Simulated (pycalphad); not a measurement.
Source of the numbers: pycalphad with the COST 507 light-alloy database (1999); pressure 1 atm. The data set is of 1999 and partly superseded.

Molar enthalpy of Al-8.96Ce (wt.%) in equilibrium (SER reference):

| T (K) | H (kJ/mol) | phases |
|---|---|---|
| 1750 | 51.57 | liquid |
| 1650 | 48.36 | liquid |
| 1550 | 45.14 | liquid |
| 1450 | 41.92 | liquid |
| 1350 | 38.69 | liquid |
| 1250 | 35.45 | liquid |
| 1150 | 32.20 | liquid |
| 1050 | 28.95 | liquid |
| 1000 | 27.31 | liquid |
| 950 | 25.68 | liquid |
| 850 | 11.93 | fcc + AL11_CEND3L |
| 800 | 10.36 | fcc + AL11_CEND3L |
| 750 | 8.84 | fcc + AL11_CEND3L |
| 650 | 5.90 | fcc + AL11_CEND3L |
| 550 | 3.08 | fcc + AL11_CEND3L |

Cooling from 950 K to 850 K, across the freezing range, releases 13.7 kJ/mol, or 473 J/g. The slope is 33 J/(mol K) in the liquid and 31 J/(mol K) just below the solidus, where it includes any heat of precipitation. Liquidus 915 K, solidus 897 K. Changes were sought between steps of 50 K, so a narrower field can be missed.

Database names, with the compositions (at.%) that they take in these runs: AL11_CEND3L: Al 79 Ce 21.
